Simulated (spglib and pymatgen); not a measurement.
Zr2AlN in P6₃/mmc

Space group P6₃/mmc (No. 194); a = b = 3.262 Å, c = 14.428 Å, α = β = 90.00°, γ = 120.00°

```
atom  site  symmetry       x       y       z
----  ----  --------  ------  ------  ------
Zr      4f       3m.  0.3333  0.6667  0.0891
Al      2d      -6m2  0.6667  0.3333  0.2500
N       2a      -3m.  0.0000  0.0000  0.0000
```

Problem. List all atoms of the conventional cell.

Solution. 8 atoms, in fractional coordinates:

| atom | x | y | z |
|---|---|---|---|
| Zr | 0.3333 | 0.6667 | 0.0891 |
| Zr | 0.3333 | 0.6667 | 0.4109 |
| Zr | 0.6667 | 0.3333 | 0.5891 |
| Zr | 0.6667 | 0.3333 | 0.9109 |
| Al | 0.3333 | 0.6667 | 0.7500 |
| Al | 0.6667 | 0.3333 | 0.2500 |
| N | 0.0000 | 0.0000 | 0.0000 |
| N | 0.0000 | 0.0000 | 0.5000 |

The structure is the DFT-relaxed one (GGA, GGA+U or r2SCAN) of Materials Project entry mp-4678. By spglib and pymatgen, symprec 0.01 Å.
